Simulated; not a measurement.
How far to go with the plane-wave cutoff: Sr₄P₂O (I4mm, 7 atoms in the cell)

```xyz
7
Lattice="-2.4192 2.4192 8.0377 2.4192 -2.4192 8.0377 2.4192 2.4192 -8.0377" Properties=species:S:1:pos:R:3 pbc="T T T"
Sr     0.0000     0.0000    10.9018
Sr     0.0000     0.0000     5.2235
Sr     0.0000     2.4192     0.0000
Sr     2.4192     0.0000     0.0000
P      0.0000     0.0000    13.9042
P      0.0000     0.0000     2.1711
O      0.0000     0.0000     8.0377
```

Computed with PBEsol, default PAW files made with PBE (plane waves).

Base settings: basis.ecutwfc = 420 eV; kpoints.mp_grid.grid = 4 4 4; hamiltonian.xc = pbesol; hamiltonian.pseudopotentials = {kind: paw} (the program's default PAW files); scf.occupations.method = fixed.

The second cell is the first with its lattice scaled by 0.98.

The mesh stays at the base's, so the ladder's end is converged at best in this setting alone.

The first pressure column holds the program's estimate of the finite-basis (Pulay) stress, which hides part of the cutoff error; the other is without it.

Only quantities that move along the ladder and can be compared are tabulated.

The count of work is k-points × plane waves × bands × iterations; it is no time. 

The starting cell comes from a database of computed structures (which also holds hypothetical and non-ambient phases and stackings), without a prior relaxation at this level. Its lattice was rescaled by up to half a per cent. One atom was moved a little off its site on purpose.

```csv
basis.ecutwfc,free energy less the last step's (meV/atom),energy of the compressed cell less the first (meV/atom),pressure (GPa),pressure without the Pulay estimate (GPa),largest difference of a force vector from the last step's (eV/Å),count of work / last
145 eV,5160.67,-40.27,-2.42,-75.89,0.092,0.070
170 eV,2764.72,-26.05,-3.01,-50.03,0.138,0.090
190 eV,1659.03,-18.76,-2.99,-35.05,0.119,0.096
210 eV,989.89,-18.42,-2.60,-24.32,0.036,0.11
230 eV,580.86,-14.07,-2.40,-16.76,0.045,0.12
250 eV,335.13,-11.10,-2.28,-11.62,0.034,0.14
295 eV,89.91,-9.54,-2.37,-5.55,0.005,0.16
335 eV,25.70,-9.33,-2.39,-3.51,0.003,0.19
380 eV,5.41,-9.18,-2.39,-2.68,0.001,0.23
420 eV,1.30,-9.12,-2.38,-2.46,0.000,0.27
460 eV,0.43,-9.09,-2.38,-2.39,0.000,0.31
505 eV,0.27,-9.09,-2.38,-2.38,0.000,0.35
565 eV,0.19,-9.10,-2.38,-2.38,0.000,0.42
630 eV,0.13,-9.10,-2.38,-2.38,0.000,0.49
735 eV,0.11,-9.10,-2.38,-2.38,0.000,0.62
840 eV,0.06,-9.10,-2.38,-2.38,0.000,0.76
1010 eV,0.00,-9.10,-2.38,-2.38,0.000,1.0
```

Coarsest basis.ecutwfc that holds the forces within 0.02 eV/Å of the last step, with all finer ones: 295 eV, at 0.16 of the last step's count of work; the step before is off by 0.034 eV/Å.

Coarsest basis.ecutwfc that holds the free energy within 5 meV/atom of the last step, with all finer ones: 420 eV, at 0.27 of the last step's count of work; the step before is off by 5.4 meV/atom.

Coarsest basis.ecutwfc that holds the pressure within 0.05 GPa of the last step, with all finer ones: 295 eV, at 0.16 of the last step's count of work; the step before is off by 0.10 GPa.

The energy difference between the two cells stays within 1 meV/atom of the last step's from 295 eV on, the total only from 460 eV on: much of the error is common to both cells and cancels.

Two neighbours can agree and both be off: 190 eV and 210 eV differ by 0.35 meV/atom in the energy of the compressed cell less the first, yet lie about 9.3 meV/atom from the last step.

At the lowest cutoff the pressure without the Pulay estimate lies 73.5 GPa under the last step's, the usual sign of Pulay stress in an incomplete plane-wave basis.

Keys are those of the program.
